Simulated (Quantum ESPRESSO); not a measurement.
```
CaLiH3
1.0
    2.63162     1.51937     4.05959
   -2.63162     1.51937     4.05959
    0.00000    -3.03873     4.05959
Li Ca H
2 2 6
Direct
  0.00000   0.00000   0.00000
  0.50000   0.50000   0.50000
  0.25000   0.25000   0.25000
  0.75000   0.75000   0.75000
  0.68937   0.81063   0.25000
  0.31063   0.18937   0.75000
  0.25000   0.68937   0.81063
  0.75000   0.31063   0.18937
  0.81063   0.25000   0.68937
  0.18937   0.75000   0.31063
```
The cell was made here from a computed Materials Project entry: strained by -2 % along the unique axis and by +1 % across it, atoms relaxed (PBE without dispersion, pw.x of a modified build of Quantum ESPRESSO, symmetry kept). The parent is LiCaH3 in R-3c; whether this form has been observed was not checked. Stability against distortions was not tested.

A lattice sum over point charges, one formal value an element (Li +1, Ca +2, H -1), with no Sternheimer factor, costs far less than a self-consistent run. Taken along the main axis of each site's self-consistent tensor, it gives:

| site | V along that axis, point charges (a.u.) |
|---|---|
| Ca (atoms 3, 4) | 0.005 |

### Question
How do the values of the PAW reconstruction of the field gradient on a scalar-relativistic PBE ground state (Quantum ESPRESSO, JTH datasets) compare?

### Answer
```
site  Vzz, PAW (a.u.)  PAW over point charges
----  ---------------  ----------------------
Ca              0.068                      13
```
  Cores are frozen. Ca had no test against all-electron runs.
